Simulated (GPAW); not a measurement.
A self-consistent single point of PdIn (Pm-3m, 2 atoms in the cell) with GPAW.

Method: PBEsol, GPAW PAW datasets PBEsol (made by gpaw-setup) (plane waves; GPAW).

```
PdIn
1.0
    3.28152     0.00000     0.00000
    0.00000     3.28152     0.00000
    0.00000     0.00000     3.28152
In Pd
1 1
Direct
  0.50000   0.50000   0.50000
  0.00000   0.00000   0.00000
```

Reference input (self-consistent single point, DFT PBE, plane waves, GPAW PAW datasets PBE (gpaw-data 1.0.1)): mode = pw; ecut = 550 eV; xc = PBE; kpts = 13 13 13; mesh shift (steps) = 0 0 0; occupations.name = fermi-dirac; occupations.width = 0.136 eV; nbands = -6; convergence.density = 1e-05 e/electron; symmetry.symmorphic = false; symmetry.tolerance = 0.0005; maxiter = 150. This run's input differs from it in these lines:

```diff
@@ -13,3 +13,3 @@
 calc = GPAW(mode=PW(550),
-            xc='PBE',
+            xc='PBEsol',
             kpts=(13, 13, 13),
```

Its files differ too (potentials: GPAW PAW datasets PBEsol (made by gpaw-setup)).

Output (repeated stretches shortened):

```
     iter     time        total  log10-change:
                         energy   eigst   dens
iter:   1 --:--:--   -10.615746
iter:   2 --:--:--   -10.012158   -1.56  -1.24
iter:   3 --:--:--    -8.991315   -0.66  -1.29
iter:   4 --:--:--    -8.915337   -2.53  -1.71
iter:   5 --:--:--    -8.970086   -1.78  -1.69
iter:   6 --:--:--    -8.882211   -1.92  -2.23
iter:   7 --:--:--    -8.873835   -2.86  -2.30
iter:   8 --:--:--    -8.860365   -3.06  -2.45
iter:   9 --:--:--    -8.860072c  -3.88  -2.97
iter:  10 --:--:--    -8.859747c  -4.70  -3.50
iter:  11 --:--:--    -8.859768c  -5.75  -3.29
iter:  12 --:--:--    -8.859632c  -5.43  -3.36
iter:  13 --:--:--    -8.859681c  -5.78  -3.44
iter:  14 --:--:--    -8.859680c  -6.25  -3.45
iter:  15 --:--:--    -8.859668c  -5.57  -3.46
iter:  16 --:--:--    -8.859659c  -6.29  -3.47
iter:  17 --:--:--    -8.859664c  -5.76  -3.51
iter:  18 --:--:--    -8.859651c  -6.40  -4.00
iter:  19 --:--:--    -8.859651c  -7.78c -4.42
iter:  20 --:--:--    -8.859652c  -7.36  -4.44
iter:  21 --:--:--    -8.859660c  -6.68  -4.51
iter:  22 --:--:--    -8.859660c  -8.27c -4.69
iter:  23 --:--:--    -8.859660c  -7.97c -4.69
iter:  24 --:--:--    -8.859659c  -8.51c -5.16c
Converged after 24 iterations.

Dipole moment: (-0.000003, -0.000003, -0.000003) |e|*Ang

Energy contributions relative to reference atoms: (reference = -297063.209408)

Kinetic:         +7.963350
Potential:      -10.523755
External:        +0.000000
XC:              -6.244212
Entropy (-ST):   -0.044738
Local:           -0.032673
SIC:             +0.000000
--------------------------
Free energy:     -8.882029
Extrapolated:    -8.859659

Showing only first 2 kpts
 Kpt  Band  Eigenvalues  Occupancy
  0    12      7.40838    2.00000
  0    13      7.40838    2.00000
  0    14     13.78973    0.00000
  0    15     13.78973    0.00000

  1    12      7.33698    2.00000
  1    13      7.40408    2.00000
  1    14     13.12270    0.00000
  1    15     13.97865    0.00000

Fermi level: 9.67931

No gap
No difference between direct/indirect transitions
Energy (eV): -8.859659

Forces in eV/Ang:
  0 In   -0.00000    0.00000    0.00000
  1 Pd   -0.00000   -0.00000    0.00000

Stress tensor:
     0.025562     0.000000     0.000000
     0.000000     0.025562     0.000000
     0.000000     0.000000     0.025562
Stress (GPa, Voigt): [4.0955 4.0955 4.0955 0.     0.     0.    ]
```

The run converged in 24 iterations. GPAW prints stress with tension positive. Against the reference run the pressure goes from 2.22 to -4.10 GPa.

The starting cell has typed, rounded lattice constants, without a prior relaxation at this level. Its lattice was rescaled by a random factor within 2.5 % of one. Spin polarisation is off. With a pressure of about -4 GPa the cell is away from its equilibrium volume at this level.

Cost on one core of a shared machine: roughly 40 s.
